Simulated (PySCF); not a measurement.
C3H8ClFSi, SMILES C[Si@H](F)CCCl.

Geometry optimised at ωB97X-D3(BJ)/def2-SVP. The structure was generated by enumeration; whether it is a known compound was not checked. The values are those of a single conformer.

Computed with CAM-B3LYP/def2-TZVP in PySCF.

### Question
Estimate the frontier levels, gap, dipole moment and polarisability. (The exact figures need the calculation; the answer reports its results.)

### Answer

```json
{
  "highest_occupied_level": "-9.72 eV",
  "lowest_empty_level": "1.57 eV",
  "orbital_gap": "11.29 eV",
  "dipole_moment": "3.59 D",
  "quadrupole, principal values (traceless, Buckingham form, about the centre of nuclear charge)": "-2.10, -0.64, 2.74 D·Å",
  "mean_static_polarisability": "71.3 bohr³ (10.56 Å³)",
  "polarisability_principal_values": "61.1, 69.4, 83.4 bohr³"
}
```
